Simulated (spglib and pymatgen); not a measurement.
A powder of YbFe₂ is cubic.

Simulated powder pattern, Fe Kα, λ = 1.93735 Å (kinematic, ideal powder, no thermal factors, no anomalous dispersion; the 18 strongest lines at most, above 1 %, up to 2θ = 90°):

```tsv
2θ (°)	I/Imax (%)
27.22	22
45.20	74
53.57	100
56.15	12
65.84	1.6
72.63	6.0
83.46	29
89.82	34
```

Problem. What lattice and cell parameters give these lines?

Solution. With 1/d² = (h² + k² + l²)/a², the values of sin²θ stand in the ratios 3 : 8 : 11 : 12 : 16 : 19 : 24 : 27. Centring F, a = b = c = 7.130 Å, α = β = γ = 90.00°. Lines: 27.22° (111), 45.20° (220), 53.57° (311), 56.15° (222), 65.84° (400), 72.63° (331), 83.46° (422), 89.82° (511)+(333). The structure behind the pattern has space group Fd-3m, origin choice 1 (No. 227); the lines alone need not fix it.

Coordinates from mp-1665 of the Materials Project (computed, not measured). By spglib and pymatgen, symprec 0.01 Å.
